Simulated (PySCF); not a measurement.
Gas-phase reaction: Cs₂Cl₂ ⇌ 2 CsCl

Computed with PySCF (xtb for GFN2) and rigid-rotor harmonic-oscillator thermochemistry at 1 bar. The comparison is the NASA 1993 polynomial table, which mixes measured and estimated data. S°(298 K) at PBE0/def2-TZVP differs from the NASA 1993 table for Cs₂Cl₂ (+8 J/mol/K); whether the harmonic model or the table's entry is off was not settled. † marks an energy on the PBE0/def2-TZVP geometry and frequencies; other levels use their own. MP2 freezes the core. All species are closed-shell singlets. Cs: scalar-relativistic def2 core potential, no spin-orbit coupling. For this reaction the table lies outside the span of B3LYP, CCSD(T), M06-2X, MP2, PBE0, r2SCAN, ωB97M-V, ωB97X-V in their largest bases here; which side is off was not settled. MP2 isn't extrapolated to the basis-set limit; its ΔH°(298 K) is 190.3 kJ in def2-SVP and 165.3 kJ in def2-TZVPP. The harmonic model lacks anharmonicity and excited electronic states, which grow with temperature; levels with a mode under 35 cm⁻¹ are left out. Soft modes under 120 cm⁻¹ make the harmonic entropy rough for Cs₂Cl₂. The table's entry may be an old estimate for Cs₂Cl₂, CsCl (not checked at source).

log10 K (1 bar standard state):

```json
[
 {"T (K)": "500", "table": "-12.1", "GFN2-xTB": "-9.7", "M06-2X/def2-TZVP†": "-11.2", "MP2/def2-TZVPP†": "-11.0", "PBE0/def2-SVP†": "-11.9", "ωB97X-V/def2-TZVP†": "-11.1"},
 {"T (K)": "1000", "table": "-2.9", "GFN2-xTB": "-2.0", "M06-2X/def2-TZVP†": "-2.7", "MP2/def2-TZVPP†": "-2.6", "PBE0/def2-SVP†": "-3.0", "ωB97X-V/def2-TZVP†": "-2.6"},
 {"T (K)": "1200", "table": "-1.3", "GFN2-xTB": "-0.8", "M06-2X/def2-TZVP†": "-1.3", "MP2/def2-TZVPP†": "-1.2", "PBE0/def2-SVP†": "-1.6", "ωB97X-V/def2-TZVP†": "-1.2"},
 {"T (K)": "1600", "table": "0.5", "GFN2-xTB": "0.8", "M06-2X/def2-TZVP†": "0.5", "MP2/def2-TZVPP†": "0.5", "PBE0/def2-SVP†": "0.2", "ωB97X-V/def2-TZVP†": "0.5"},
 {"T (K)": "2000", "table": "1.6", "GFN2-xTB": "1.7", "M06-2X/def2-TZVP†": "1.5", "MP2/def2-TZVPP†": "1.5", "PBE0/def2-SVP†": "1.3", "ωB97X-V/def2-TZVP†": "1.5"}
]
```
Ten kJ in ΔG° is worth 1.04 decades in K at 500 K and 0.26 at 2000 K.
